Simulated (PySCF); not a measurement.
Gas-phase reaction: 2 Cl₂ + 2 C₃H₈ ⇌ 4 CH₃Cl + C₂H₄

Computed with PySCF (xtb for GFN2) and rigid-rotor harmonic-oscillator thermochemistry at 1 bar. The comparison is the NASA 1993 polynomial table, which mixes measured and estimated data. † marks an energy on the PBE0/def2-TZVP geometry and frequencies; other levels use their own. MP2 freezes the core. 6-31G* has spherical d functions here. All species are closed-shell singlets. B3LYP is the form with VWN-RPA correlation. MP2 isn't extrapolated to the basis-set limit.

| level | ΔH°(298 K), kJ |
|---|---|
| table | -66.0 |
| B3LYP/6-31G* | [?] |
| B3LYP/def2-TZVP† | -80.0 |
| GFN2-xTB | 99.5 |
| HF/6-31G* | -147.4 |
| HF/def2-TZVP† | -125.6 |
| MP2/def2-SVP† | [?] |
| MP2/def2-TZVPP† | [?] |
| PBE0/def2-QZVP† | [?] |
| PBE0/def2-TZVP | -56.6 |
| r2SCAN/def2-TZVP† | -65.6 |
| ωB97X-V/def2-TZVP† | -63.2 |

**Question.** Complete the blanks.

**Answer.** 
- B3LYP/6-31G*, ΔH°(298 K), kJ: -100.7
- MP2/def2-SVP†, ΔH°(298 K), kJ: -63.1
- MP2/def2-TZVPP†, ΔH°(298 K), kJ: -79.5
- PBE0/def2-QZVP†, ΔH°(298 K), kJ: -57.1
